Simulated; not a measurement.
**Si on Mo(110): change of the work function**

Aim: the work function of Mo(110) at several coverages of Si (hollow site), and the dipole that each adsorbate carries.

Method: plane-wave DFT, PBE, built-in PAW.

Most raw output is cut from this account.

## 1. Set-up

The cell holds 4 atoms: 4 Mo. Its edges and angles: a = 2.728 Å, b = 2.728 Å, c = 24.682 Å, α = 90.0°, β = 90.0°, γ = 70.5°. Vacuum lies along c.

## 2. The clean slab

The bare slab comes first, as the zero from which every change is counted. The two lowest layers are held at bulk places and the upper ones relax. The dipole correction removes the false field that a one-sided slab makes across the periodic vacuum, so each face gets a flat vacuum level of its own.

The input, input.yaml:

```yaml
crystal:
  lattice:
    - [2.2273863607, -1.575, 0.0]
    - [2.2273863607, 1.575, 0.0]
    - [0.0, 0.0, 24.6821590822]
  atoms:
    - { symbol: Mo, position: [0.0, 0.0, 0.3646358477] }
    - { symbol: Mo, position: [0.5, 0.5, 0.4548786159] }
    - { symbol: Mo, position: [0.0, 0.0, 0.5451213841] }
    - { symbol: Mo, position: [0.5, 0.5, 0.6353641523] }
kpoints:
  mp_grid: { grid: [12, 12, 1] }
hamiltonian:
  xc: pbe
scf:
  occupations: { method: fermi_dirac, width: 0.1 }
  convergence: { dr2_threshold: 1.0e-08 }
efield:
  axis: 3
  dipole_correction: true
  ramp_position: 0.97
  ramp_width: 0.06
relax:
  f_tol: 0.02
  max_steps: 60
  constraints: [{ sites: [0, 1] }]
output:
  write_potential: true
  write_density: true
  volumetric_format: npy
```

On the command line:

```
> dft run input.yaml --threads 4 --pin off --max-ram 16384MiB --backend cpu --events-out ev --progress --plain --runs-dir out
```

Run time: 26 s. Hardware: 4 threads of Arm Neoverse V1, shared host; peak memory 0.58 GiB; 1.7 min of CPU time.

The steps of the relaxation:

| step | energy less that of the first step (eV) | largest force component (eV/Å) |
| --- | --- | --- |
| 1 | 0.0000 | 0.6071 |
| 2 | 0.0156 | 0.8030 |
| 3 | -0.0210 | 0.1718 |
| 4 | -0.0224 | 0.0062 |

Relaxation step 2 was tried and not accepted.

The run keeps the 4 symmetry operations that it works with, so distortions that break them were not tested.

The atoms that moved most (Å):

| atom | dx | dy | dz | length |
| --- | --- | --- | --- | --- |
| Mo4 | 0.000 | 0.000 | -0.059 | 0.059 |
| Mo3 | 0.000 | 0.000 | 0.022 | 0.022 |

Final coordinates:

```xyz
4
Lattice="2.2274 -1.5750 0.0000 2.2274 1.5750 0.0000 0.0000 0.0000 24.6822" Properties=species:S:1:pos:R:3
Mo    0.0000    0.0000    9.0000
Mo    2.2274    0.0000   11.2274
Mo    0.0000    0.0000   13.4770
Mo    2.2274    0.0000   15.6232
```

Numbers from this step:

```yaml
energy_at_zero_smearing: -19821.6053 eV
work_function_upper_face: 4.598 eV
work_function_lower_face: 4.696 eV
dipole_along_the_normal: 0.003789 e·Å
step_between_the_vacuum_levels: -0.09771 eV
```

Running mean over 2.227 Å of the planar mean; the ramp of the sawtooth is left out. Table of electron's electrostatic potential energy less the Fermi level by z:

| z (Å) | electron's electrostatic potential energy less the Fermi level (eV) |
| --- | --- |
| 4 | 4.69 |
| 5 | 4.68 |
| 6 | 4.55 |
| 7 | 3.21 |
| 8 | -5.98 |
| 9 | -12.4 |
| 10 | -12.7 |
| 11 | -12.9 |
| 12 | -12.7 |
| 13 | -12.8 |
| 14 | -13.4 |
| 15 | -13.3 |
| 16 | -11.5 |
| 17 | -1.49 |
| 18 | 3.99 |
| 19 | 4.54 |
| 20 | 4.59 |
| 21 | 4.60 |

The relaxation took 4 steps and lowered the energy by 0.022 eV; the largest force on the free atoms ends at 0.0062 eV/Å.

The work function of the upper face is 4.60 eV.

## 3. The covered slab, k-mesh 4×4×1, coverage 0.111 ML

System of this step: Si/Mo(110). The cell holds 37 atoms: 36 Mo and 1 Si. Its edges and angles: a = 8.184 Å, b = 8.184 Å, c = 26.894 Å, α = 90.0°, β = 90.0°, γ = 70.5°. Vacuum lies along c.

The clean slab as it ended is repeated in the plane and the adsorbate is set on one face; the cell's size fixes the coverage, and the k-mesh shrinks with it to keep the sampling density about even. Adsorbate and upper layers relax, since the dipole depends on the height.

The input, input.yaml:

```yaml
crystal:
  lattice:
    - [6.6821590821, -4.725, 0.0]
    - [6.6821590821, 4.725, 0.0]
    - [0.0, 0.0, 26.8938600044]
  atoms:
    - { symbol: Mo, position: [0.0, 0.0, 0.3346488752] }
    - { symbol: Mo, position: [0.1666666667, 0.1666666667, 0.4174702463] }
    - { symbol: Mo, position: [0.0, 0.0, 0.5011183263] }
    - { symbol: Mo, position: [0.1666666667, 0.1666666667, 0.5809191337] }
    - { symbol: Mo, position: [0.0, 0.3333333333, 0.3346488752] }
    - { symbol: Mo, position: [0.1666666667, 0.5, 0.4174702463] }
    - { symbol: Mo, position: [0.0, 0.3333333333, 0.5011183263] }
    - { symbol: Mo, position: [0.1666666667, 0.5, 0.5809191337] }
[... 25 atom lines left out ...]
    - { symbol: Mo, position: [0.8333333333, 0.8333333333, 0.4174702463] }
    - { symbol: Mo, position: [0.6666666667, 0.6666666667, 0.5011183263] }
    - { symbol: Mo, position: [0.8333333333, 0.8333333333, 0.5809191337] }
    - { symbol: Si, position: [0.28, 0.28, 0.6653511248] }
kpoints:
  mp_grid: { grid: [4, 4, 1] }
hamiltonian:
  xc: pbe
scf:
  occupations: { method: fermi_dirac, width: 0.1 }
  convergence: { dr2_threshold: 1.0e-08 }
efield:
  axis: 3
  dipole_correction: true
  ramp_position: 0.97
  ramp_width: 0.06
relax:
  f_tol: 0.02
  max_steps: 60
  constraints:
    - { sites: [0, 1, 4, 5, 8, 9, 12, 13, 16, 17, 20, 21, 24, 25, 28, 29, 32, 33] }
output:
  write_potential: true
  write_density: true
  volumetric_format: npy
```

It took 20 min on 4 threads; peak memory 9.4 GiB; 80 min of CPU time.

Relaxation path:

```csv
step,energy less that of the first step (eV),largest force component (eV/Å)
1,0.0000,2.3357
2,-0.5157,1.3893
3,-0.7476,0.6995
4,-0.8900,0.5007
5,-0.9687,0.2447
6,-0.9906,0.0482
7,-0.9909,0.0090
```

The run keeps the 2 symmetry operations that it works with, so distortions that break them were not tested.

The atoms that moved most (Å):

```
atom      dx      dy      dz  length
Si37   0.712   0.000  -0.467   0.851
 Mo4   0.046   0.000   0.088   0.099
Mo20  -0.046   0.000   0.088   0.099
Mo16   0.000  -0.079   0.006   0.079
 Mo8   0.000   0.079   0.006   0.079
Mo24  -0.032  -0.007   0.006   0.033
Mo32  -0.032   0.007   0.006   0.033
Mo28   0.032  -0.008   0.006   0.033
```

The relaxed structure:

```xyz
37
Lattice="6.6822 -4.7250 0.0000 6.6822 4.7250 0.0000 0.0000 0.0000 26.8939" Properties=species:S:1:pos:R:3
Mo    0.0000    0.0000    9.0000
Mo    2.2274    0.0000   11.2274
Mo    0.0190    0.0000   13.4901
Mo    2.2735    0.0000   15.7110
Mo    2.2274    1.5750    9.0000
Mo    4.4548    1.5750   11.2274
Mo    2.2284    1.5824   13.4801
Mo    4.4546    1.6535   15.6287
Mo    4.4548    3.1500    9.0000
Mo    6.6822    3.1500   11.2274
Mo    4.4548    3.1671   13.4572
Mo    6.7138    3.1576   15.6291
Mo    2.2274   -1.5750    9.0000
Mo    4.4548   -1.5750   11.2274
Mo    2.2284   -1.5824   13.4801
Mo    4.4546   -1.6535   15.6287
Mo    4.4548    0.0000    9.0000
Mo    6.6822    0.0000   11.2274
Mo    4.4545    0.0000   13.4706
Mo    6.6360    0.0000   15.7109
Mo    6.6822    1.5750    9.0000
Mo    8.9095    1.5750   11.2274
Mo    6.6812    1.5822   13.4803
Mo    8.8778    1.5681   15.6292
Mo    4.4548   -3.1500    9.0000
Mo    6.6822   -3.1500   11.2274
Mo    4.4548   -3.1671   13.4572
Mo    6.7138   -3.1576   15.6291
Mo    6.6822   -1.5750    9.0000
Mo    8.9095   -1.5750   11.2274
Mo    6.6812   -1.5822   13.4803
Mo    8.8778   -1.5681   15.6292
Mo    8.9095    0.0000    9.0000
Mo   11.1369    0.0000   11.2274
Mo    8.8906    0.0000   13.4904
Mo   11.1372    0.0000   15.5921
Si    4.4540    0.0000   17.4273
```

Numbers from this step:

* energy at zero smearing: -179031.1590 eV
* work function, upper face: 4.718 eV
* work function, lower face: 4.659 eV
* dipole along the normal: -0.02044 e·Å
* step between the vacuum levels: 0.05857 eV

Running mean over 2.227 Å of the planar mean; the ramp of the sawtooth is left out. The electron's electrostatic potential energy less the Fermi level by z:

```csv
z (Å),electron's electrostatic potential energy less the Fermi level (eV)
3.5,4.66
4.0,4.66
4.5,4.66
5.0,4.65
5.5,4.62
6.0,4.52
6.5,4.20
7.0,3.17
7.5,-0.148
8.0,-5.99
8.5,-10.8
9.0,-12.4
9.5,-12.6
10.0,-12.7
10.5,-12.8
11.0,-12.9
11.5,-12.8
12.0,-12.7
12.5,-12.7
13.0,-12.8
13.5,-12.9
14.0,-13.2
14.5,-13.4
15.0,-13.2
15.5,-12.7
16.0,-11.9
16.5,-8.34
17.0,-2.71
17.5,1.43
18.0,3.00
18.5,3.81
19.0,4.37
19.5,4.62
20.0,4.69
20.5,4.71
21.0,4.72
21.5,4.72
22.0,4.72
22.5,4.72
23.0,4.72
23.5,4.72
```

The relaxation took 7 steps and lowered the energy by 0.99 eV; the largest force on the free atoms ends at 0.0090 eV/Å.

The covered face has 4.72 eV, +0.12 eV against the clean one; the bare back face has moved by -0.04 eV, a measure of how thin the slab is.

## 4. Adsorbate added, k-mesh 6×6×1, coverage 0.25 ML

System of this step: Si/Mo(110). The cell holds 17 atoms: 16 Mo and 1 Si. Cell: a = 5.456 Å, b = 5.456 Å, c = 26.894 Å, α = 90.0°, β = 90.0°, γ = 70.5°. Vacuum lies along c.

Another coverage, to see how the dipoles act on each other as their distance changes.

The input, input.yaml:

```yaml
crystal:
  lattice:
    - [4.4547727214, -3.15, 0.0]
    - [4.4547727214, 3.15, 0.0]
    - [0.0, 0.0, 26.8938600044]
  atoms:
    - { symbol: Mo, position: [0.0, 0.0, 0.3346488752] }
    - { symbol: Mo, position: [0.25, 0.25, 0.4174702463] }
    - { symbol: Mo, position: [0.0, 0.0, 0.5011183263] }
    - { symbol: Mo, position: [0.25, 0.25, 0.5809191337] }
    - { symbol: Mo, position: [0.0, 0.5, 0.3346488752] }
    - { symbol: Mo, position: [0.25, 0.75, 0.4174702463] }
    - { symbol: Mo, position: [0.0, 0.5, 0.5011183263] }
    - { symbol: Mo, position: [0.25, 0.75, 0.5809191337] }
    - { symbol: Mo, position: [0.5, 0.0, 0.3346488752] }
    - { symbol: Mo, position: [0.75, 0.25, 0.4174702463] }
    - { symbol: Mo, position: [0.5, 0.0, 0.5011183263] }
    - { symbol: Mo, position: [0.75, 0.25, 0.5809191337] }
    - { symbol: Mo, position: [0.5, 0.5, 0.3346488752] }
    - { symbol: Mo, position: [0.75, 0.75, 0.4174702463] }
    - { symbol: Mo, position: [0.5, 0.5, 0.5011183263] }
    - { symbol: Mo, position: [0.75, 0.75, 0.5809191337] }
    - { symbol: Si, position: [0.42, 0.42, 0.6653511248] }
kpoints:
  mp_grid: { grid: [6, 6, 1] }
hamiltonian:
  xc: pbe
scf:
  occupations: { method: fermi_dirac, width: 0.1 }
  convergence: { dr2_threshold: 1.0e-08 }
efield:
  axis: 3
  dipole_correction: true
  ramp_position: 0.97
  ramp_width: 0.06
relax:
  f_tol: 0.02
  max_steps: 60
  constraints: [{ sites: [0, 1, 4, 5, 8, 9, 12, 13] }]
output:
  dos: { projected: true, e_range: [-8, 4] }
  write_potential: true
  write_density: true
  volumetric_format: npy
  elf: true
```

Run time: 5.5 min. Hardware: 4 threads; peak memory 2.9 GiB.

Step by step:

```
step  energy less that of the first step (eV)  largest force component (eV/Å)
   1                                   0.0000                          2.3464
   2                                  -0.5051                          1.4542
   3                                  -0.7382                          0.6685
   4                                  -0.8734                          0.5045
   5                                  -0.9449                          0.2257
   6                                  -0.9657                          0.0493
   7                                  -0.9664                          0.0053
```

The run keeps the 2 symmetry operations that it works with, so distortions that break them were not tested.

The atoms that moved most (Å):

```
atom      dx      dy      dz  length
Si17   0.712   0.000  -0.463   0.849
 Mo4   0.040   0.000   0.072   0.082
Mo16  -0.041   0.000   0.071   0.082
 Mo8  -0.001   0.064   0.002   0.064
Mo12  -0.001  -0.064   0.002   0.064
 Mo3   0.000   0.000  -0.027   0.027
 Mo7   0.000   0.000   0.009   0.009
Mo11   0.000   0.000   0.009   0.009
```

The relaxed structure:

```cif
data_structure
_symmetry_space_group_name_H-M 'P 1'
_symmetry_Int_Tables_number 1
_cell_length_a 5.4560
_cell_length_b 5.4560
_cell_length_c 26.8939
_cell_angle_alpha 90.000
_cell_angle_beta 90.000
_cell_angle_gamma 70.529
_cell_volume 754.78
loop_
_atom_site_label
_atom_site_type_symbol
_atom_site_fract_x
_atom_site_fract_y
_atom_site_fract_z
_atom_site_occupancy
Mo1 Mo 0.00000 0.00000 0.33465 1
Mo2 Mo 0.25000 0.25000 0.41747 1
Mo3 Mo 0.99999 0.99999 0.50012 1
Mo4 Mo 0.25447 0.25447 0.58358 1
Mo5 Mo 0.00000 0.50000 0.33465 1
Mo6 Mo 0.25000 0.75000 0.41747 1
Mo7 Mo 0.99997 0.50000 0.50144 1
Mo8 Mo 0.23973 0.76010 0.58101 1
Mo9 Mo 0.50000 0.00000 0.33465 1
Mo10 Mo 0.75000 0.25000 0.41747 1
Mo11 Mo 0.50000 0.99997 0.50144 1
Mo12 Mo 0.76010 0.23973 0.58101 1
Mo13 Mo 0.50000 0.50000 0.33465 1
Mo14 Mo 0.75000 0.75000 0.41747 1
Mo15 Mo 0.49998 0.49998 0.50094 1
Mo16 Mo 0.74542 0.74542 0.58354 1
Si17 Si 0.49992 0.49992 0.64813 1
```

Numbers from this step:

```yaml
energy_at_zero_smearing: -79923.0812 eV
work_function_upper_face: 4.929 eV
work_function_lower_face: 4.630 eV
dipole_along_the_normal: -0.04638 e·Å
step_between_the_vacuum_levels: 0.2990 eV
```

The density of states has structure finer than the step of the table below, so its rows give means over 0.25 eV, whole bins alone (the curve runs from -8 to 1.47 eV). Peaks (eV: height): -3.880: 30.0, -3.160: 34.3, -2.950: 31.5, -2.860: 30.2, -2.710: 32.8, -2.530: 30.9, -2.470: 29.3.

Table of density of states by energy, zero at the Fermi level; means over each step:

| energy (eV) | density of states (states/eV a cell) |
| --- | --- |
| -7.75 | 0.0253 |
| -7.50 | 2.43 |
| -7.25 | 5.60 |
| -7.00 | 0 |
| -6.75 | 0 |
| -6.50 | 0.519 |
| -6.25 | 0.995 |
| -6.00 | 1.10 |
| -5.75 | 1.16 |
| -5.50 | 1.37 |
| -5.25 | 2.52 |
| -5.00 | 5.56 |
| -4.75 | 14.8 |
| -4.50 | 17.2 |
| -4.25 | 17.0 |
| -4.00 | 20.0 |
| -3.75 | 25.4 |
| -3.50 | 20.1 |
| -3.25 | 19.2 |
| -3.00 | 24.1 |
| -2.75 | 25.1 |
| -2.50 | 22.7 |
| -2.25 | 20.9 |
| -2.00 | 20.1 |
| -1.75 | 24.2 |
| -1.50 | 23.1 |
| -1.25 | 20.2 |
| -1.00 | 17.2 |
| -0.75 | 14.6 |
| -0.50 | 14.1 |
| -0.25 | 13.1 |
| 0.00 | 12.4 |
| 0.25 | 15.8 |
| 0.50 | 18.7 |
| 0.75 | 21.4 |
| 1.00 | 24.7 |
| 1.25 | 24.0 |

Projected DOS per atom over height of the atomic layer and energy from the Fermi level. Layers: Mo4 Mo4 Mo4 Mo4 Si from below.

Values in states/eV, 22 rows by 5 columns, each cell a mean:
```
1.42 1.51 1.46 1.34 0.53
1.40 1.33 1.31 1.36 0.55
1.45 0.92 0.80 1.04 0.51
1.07 0.53 0.45 0.82 0.72
1.22 0.56 0.54 0.86 0.93
1.18 0.53 0.65 1.21 1.04
1.74 0.85 0.93 1.43 1.01
1.59 1.18 1.28 1.53 0.89
1.30 1.11 1.07 1.33 0.57
1.61 1.44 1.32 1.48 0.52
1.01 1.74 1.76 1.17 0.36
1.16 1.22 1.20 1.16 0.30
1.19 1.48 1.37 1.30 0.38
0.59 1.47 1.48 0.71 0.20
0.42 1.20 1.24 0.40 0.09
0.09 0.26 0.29 0.08 0.03
0.04 0.13 0.11 0.02 0.03
0.03 0.12 0.09 0.01 0.04
0.02 0.06 0.04 0.01 0.03
0.00 0.00 0.00 0.01 0.05
0.00 0.00 0.03 0.44 2.47
0.00 0.00 0.00 0.02 0.09
```
Columns: height of the atomic layer (Å) from 9 to 17.4 (not evenly spaced); rows upwards: energy from the Fermi level (eV) from -7.96 to 1.45.

Electrostatic potential energy in the ca plane at fractional y = 0.500, with atoms of Mo and Si within 0.2 Å of it. With pseudopotentials it is smooth inside the atoms' cores, unlike the true potential.

Ten even steps from '0' (-67 eV) to '9' (9 eV), each cell a mean:
```
20026999999730015899999999999999999999999999
53358999999863347999999999999999999999999999
87789998899987789999899999999999999999999999
98899998899998899998899999999999999999999999
87789998899987789999999888899999999999999999
53358999999863247999998755789999999999999999
20026999999730016899998411489999999999999999
10016999999720015899997300379999999999999999
31137999999841036899998533589999999999999999
75578999999975568999999877899999999999999999
88889998899998889999899999999999999999999999
88889998899998889998899999999999999999999999
75578999999975568999999999999999999999999999
30137999999841026899999999999999999999999999
10016999999720005899999999999999999999999999
```
Columns run along c (16.0 Å, from fractional 0.32 to 0.91 of the cell; values clipped at the 3rd and 97th percentile), rows up along a (5.5 Å). Atoms in or near the plane, at fractional coordinates: Mo at (0.33, 0.00), Mo at (0.50, 0.00), Mo at (0.33, 0.50), Mo at (0.50, 0.50), Si at (0.65, 0.50).

ELF in the ca plane at fractional y = 0.500, with atoms of Mo and Si within 0.2 Å of it. It is the smooth field of the valence electrons, not physical close to the nuclei.

Values, 8 rows by 16 columns, each cell a mean:
```
0.64 0.43 0.36 0.35 0.46 0.59 0.32 0.32 0.30 0.12 0.03 0.00 0.00 0.00 0.00 0.00
0.34 0.33 0.33 0.36 0.33 0.31 0.37 0.32 0.47 0.52 0.32 0.07 0.00 0.00 0.00 0.00
0.41 0.32 0.33 0.35 0.33 0.37 0.35 0.34 0.67 0.81 0.73 0.26 0.02 0.00 0.00 0.00
0.62 0.47 0.38 0.36 0.51 0.59 0.32 0.41 0.46 0.72 0.87 0.40 0.04 0.00 0.00 0.00
0.64 0.43 0.36 0.35 0.46 0.59 0.31 0.39 0.54 0.73 0.85 0.37 0.04 0.00 0.00 0.00
0.34 0.33 0.33 0.36 0.33 0.31 0.37 0.33 0.65 0.78 0.64 0.20 0.02 0.00 0.00 0.00
0.41 0.32 0.33 0.35 0.32 0.37 0.34 0.31 0.40 0.38 0.19 0.03 0.00 0.00 0.00 0.00
0.62 0.47 0.38 0.36 0.50 0.59 0.33 0.34 0.28 0.08 0.01 0.00 0.00 0.00 0.00 0.00
```
Columns run along c (16.0 Å, from fractional 0.32 to 0.91 of the cell), rows up along a (5.5 Å). Atoms in or near the plane, at fractional coordinates: Mo at (0.33, 0.00), Mo at (0.50, 0.00), Mo at (0.33, 0.50), Mo at (0.50, 0.50), Si at (0.65, 0.50).

Valence density in the ca plane at fractional y = 0.500, with atoms of Mo and Si within 0.2 Å of it. It is the smooth field of the valence electrons, not physical close to the nuclei.

Ten steps, logarithmic in the rise over the least value, from '0' (0.0 e/Å³) to '9' (6.5 e/Å³), each cell a mean:
```
89985333333589996433332110000000000000000000
68864333333468875333332210000000000000000000
45543333333345543334433221100000000000000000
34433334433334433334433322110000000000000000
45543333333345543333333333321000000000000000
68864333333468875333334443331000000000000000
89985333333589996433334422332100000000000000
99996433333589996433334322332100000000000000
79975333333479985333334433332100000000000000
56654333333356754333334443321000000000000000
34433334433334443333433333210000000000000000
34443334433334443334433221100000000000000000
57754333333356764333332211000000000000000000
89975333333479985433332110000000000000000000
99996433333589997433322110000000000000000000
```
Columns run along c (16.0 Å, from fractional 0.32 to 0.91 of the cell), rows up along a (5.5 Å). Atoms in or near the plane, at fractional coordinates: Mo at (0.33, 0.00), Mo at (0.50, 0.00), Mo at (0.33, 0.50), Mo at (0.50, 0.50), Si at (0.65, 0.50).

The relaxation took 7 steps and lowered the energy by 0.97 eV; the largest force on the free atoms ends at 0.0053 eV/Å.

By hand: a sheet of dipoles makes a step −p/(ε₀A) in the electron's potential. With e/ε₀ = 180.95 V·Å, p = -0.04638 e·Å and A = 28.07 Å², that is −180.95 × (-0.04638) / 28.07 = +0.299 eV, and the two vacuum levels of the run differ by +0.299 eV.

The covered face has 4.93 eV, +0.33 eV against the clean one; the bare back face has moved by -0.07 eV, a measure of how thin the slab is.

(Part 1 of 2 ends here.)

[Logs are printed without paths, hosts, clocks, repeated set-up lines and the standing remarks that a program may print on its own settings, such as how far it seeks lower states.]

[Hosts, paths, dates, database ids (printed as entryN), source tags and the programs' standing remarks are cut or masked in the printed files.]

[Maps of the electrostatic potential energy from the program leave out the sawtooth potential of an applied field or a dipole correction, so their vacuum need not be flat; planar profiles and work functions include it.]

[The density of states shown here was stored with 400 of the rows of the run's finer table, so its peaks can read low, often by over a quarter, or be missed, and its means over a window can be off by a tenth or more.]
